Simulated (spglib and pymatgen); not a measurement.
Space group P-3m1 (No. 164); a = b = 5.9062 Å, c = 7.6584 Å, α = β = 90.00°, γ = 120.00°

```
atom  site  symmetry       x       y       z
----  ----  --------  ------  ------  ------
K       1a      -3m.  0.0000  0.0000  0.0000
K       2d       3m.  0.3333  0.6667  0.3348
Na      1b      -3m.  0.0000  0.0000  0.5000
Fe      2d       3m.  0.6667  0.3333  0.2258
O       2d       3m.  0.6667  0.3333  0.0122
O       6i       .m.  0.3622  0.1811  0.3044
```

Q: Decompose the zone-centre vibrations into irreducible representations and say which are IR or Raman active.

A: Point group -3m, 14 atoms in the primitive cell, 42 modes. Γ = 5A1g + A2g + 6Eg + A1u + 7A2u + 8Eu. Acoustic: A2u + Eu. IR active: 6A2u + 7Eu. Raman active: 5A1g + 6Eg. Silent: A2g + A1u. (Labels as in phonopy's character tables, standard setting.)

Structure: Materials Project mp-18730, relaxed with DFT. By spglib and pymatgen, symprec 0.01 Å.
